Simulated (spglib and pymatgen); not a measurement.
Simulated powder pattern, Cu Kα1, λ = 1.54056 Å (kinematic, ideal powder, no thermal factors, no anomalous dispersion; the 14 strongest lines at most, above 1 %, up to 2θ = 90°):

| 2θ (°) | I/Imax (%) |
|---|---|
| 19.19 | 28 |
| 31.50 | 19 |
| 31.61 | 19 |
| 37.10 | 50 |
| 37.19 | 100 |
| 37.24 | 50 |
| 38.76 | 25 |
| 38.95 | 75 |
| 45.23 | 19 |
| 59.94 | 26 |
| 60.01 | 25 |
| 65.75 | 30 |
| 66.01 | 31 |
| 79.26 | 20 |

**Question.** Pick the candidate that matches the pattern.
A) Ca5(Si2Au3)2, Cm (No. 8), a = 10.5298 Å, b = 4.4580 Å, c = 26.5222 Å, α = γ = 90.00°, β = 97.38°
B) Ca3Ge2Au9, Pnnm (No. 58), a = 9.4031 Å, b = 13.6095 Å, c = 4.4790 Å, α = β = γ = 90.00°
C) Ca(BiAu3)2, P3m1 (No. 156), a = b = 5.6565 Å, c = 13.9276 Å, α = β = 90.00°, γ = 120.00°
D) Ca5(AlBi3)2, Pbam (No. 55), a = 7.5877 Å, b = 23.5803 Å, c = 4.5879 Å, α = β = γ = 90.00°

**Answer.** C, Ca(BiAu3)2, P3m1 (No. 156), a = b = 5.6565 Å, c = 13.9276 Å, α = β = 90.00°, γ = 120.00°

Other candidates: Ca3Ge2Au9, DFT-relaxed, Materials Project mp-1214045; Ca5(AlBi3)2, DFT-relaxed, Materials Project mp-28088; Ca5(Si2Au3)2, DFT-relaxed, Materials Project mp-1227364.

Structure: Materials Project mp-1227488, relaxed with DFT. (spglib and pymatgen; tolerance 0.01 Å.)
